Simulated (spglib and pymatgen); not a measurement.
The cell below is in an arbitrary setting: basis, origin, orientation and order of atoms are not standard.

```
CELL_PARAMETERS angstrom
      3.28325    -1.53629     7.04264
     -3.06176     0.72404    10.49372
     -3.32319    -4.81321     5.34117
ATOMIC_POSITIONS crystal
  Rh 0.60733 0.71147 0.26306
  Rh 0.96327 0.21147 0.90712
  Rh 0.28530 0.38944 0.90712
  Rh 0.28530 0.53350 0.26306
  Rh 0.60733 0.88944 0.58509
  Rh 0.96327 0.03350 0.58509
  Sc 0.78530 0.46147 0.08509
  Sc 0.78530 0.96147 0.08509
  Si 0.52403 0.39507 0.00302
  Si 0.70323 0.89507 0.82382
  Si 0.30916 0.78914 0.82382
  Si 0.04657 0.63380 0.56123
  Si 0.28530 0.21147 0.58509
  Si 0.52403 0.28914 0.60895
  Si 0.86737 0.02787 0.34636
  Si 0.04657 0.52787 0.16716
  Si 0.26144 0.81300 0.16716
  Si 0.28530 0.71147 0.58509
  Si 0.70323 0.60994 0.60895
  Si 0.86737 0.31300 0.56123
  Si 0.30916 0.10994 0.00302
  Si 0.26144 0.13380 0.34636
```

### Question
Determine the space group and list the independent atoms.

### Answer
Trigonal, point group -3m, Pearson symbol hR22; the primitive cell holds 22 atoms. Sites, in one of the equivalent choices of origin:

Space group R-3c, hexagonal axes (No. 167); a = 7.568 Å, b = 7.568 Å, c = 19.820 Å, α = 90.00°, β = 90.00°, γ = 120.00°

| atom | site | symmetry | x | y | z |
|---|---|---|---|---|---|
| Sc | 6b | -3. | 0.0000 | 0.0000 | 0.0000 |
| Si | 6a | 32 | 0.0000 | 0.0000 | 0.2500 |
| Si | 36f | 1 | 0.0119 | 0.2030 | 0.1366 |
| Rh | 18e | .2 | 0.3220 | 0.3220 | 0.7500 |

Structure: Materials Project mp-13619, relaxed with DFT. By spglib and pymatgen, symprec 0.01 Å.
